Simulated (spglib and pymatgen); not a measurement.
Simulated powder pattern, Cu Kα1, λ = 1.54056 Å (kinematic, ideal powder, no thermal factors, no anomalous dispersion; the 14 strongest lines at most, above 1 %, up to 2θ = 90°):

```tsv
2θ (°)	I/Imax (%)
23.64	19
28.80	65
31.12	29
31.17	46
31.93	38
32.61	100
33.43	85
35.35	62
38.52	19
40.03	18
47.80	18
48.37	24
58.62	33
61.73	16
```

**Question.** Which structure gives this pattern?
A. YbGa5, I4/mmm (No. 139), a = b = 4.3208 Å, c = 26.1125 Å, α = β = γ = 90.00°
B. YbGa6, P4/nbm, origin choice 1 (No. 125), a = b = 6.0231 Å, c = 7.6787 Å, α = β = γ = 90.00°
C. Yb2Ga, Pnma (No. 62), a = 6.9505 Å, b = 5.0741 Å, c = 9.4597 Å, α = β = γ = 90.00°
D. YbGa2, P6/mmm (No. 191), a = b = 4.4287 Å, c = 3.7430 Å, α = β = 90.00°, γ = 120.00°

**Answer.** C, Yb2Ga, Pnma (No. 62), a = 6.9505 Å, b = 5.0741 Å, c = 9.4597 Å, α = β = γ = 90.00°

Other candidates: YbGa6, DFT-relaxed, Materials Project mp-1104639; YbGa5, DFT-relaxed, Materials Project mp-570425; YbGa2, DFT-relaxed, Materials Project mp-13449.

The structure is the DFT-relaxed one (GGA, GGA+U or r2SCAN) of Materials Project entry mp-1102309. By spglib and pymatgen, symprec 0.01 Å.
